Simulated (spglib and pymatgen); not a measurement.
# Li2Tl in Cmcm

```cif
data_Li8Tl4
_chemical_formula_sum 'Li8 Tl4'
_space_group_name_H-M_alt 'Cmcm'
_space_group_IT_number 63
_space_group_name_Hall '-C 2c 2'
_cell_length_a 4.69970
_cell_length_b 10.12019
_cell_length_c 4.74750
_cell_angle_alpha 90.000
_cell_angle_beta 90.000
_cell_angle_gamma 90.000
loop_
_space_group_symop_operation_xyz
  'x, y, z'
  '-x, -y, -z'
  '-x, -y, z+1/2'
  'x, y, -z+1/2'
  'x, -y, -z'
  '-x, y, z'
  '-x, y, -z+1/2'
  'x, -y, z+1/2'
  'x+1/2, y+1/2, z'
  '-x+1/2, -y+1/2, -z'
  '-x+1/2, -y+1/2, z+1/2'
  'x+1/2, y+1/2, -z+1/2'
  'x+1/2, -y+1/2, -z'
  '-x+1/2, y+1/2, z'
  '-x+1/2, y+1/2, -z+1/2'
  'x+1/2, -y+1/2, z+1/2'
loop_
_atom_site_label
_atom_site_type_symbol
_atom_site_symmetry_multiplicity
_atom_site_Wyckoff_symbol
_atom_site_fract_x
_atom_site_fract_y
_atom_site_fract_z
_atom_site_occupancy
Li1 Li 4 c 0.00000 0.24155 0.25000 1
Li2 Li 4 c 0.00000 0.58339 0.25000 1
Tl1 Tl 4 c 0.00000 0.09580 0.75000 1
```

Problem. How many optical modes are there at Γ, of which symmetry, and which show in IR and Raman spectra?

Solution. Point group mmm, 6 atoms in the primitive cell, 18 modes. Γ = 3Ag + 3B1g + 3B3g + 3B1u + 3B2u + 3B3u. Acoustic: B1u + B2u + B3u. IR active: 2B1u + 2B2u + 2B3u. Raman active: 3Ag + 3B1g + 3B3g. Silent: none. (Labels as in phonopy's character tables, standard setting.)

The structure is the DFT-relaxed one (GGA, GGA+U or r2SCAN) of Materials Project entry mp-1077191. (spglib and pymatgen; tolerance 0.01 Å.)
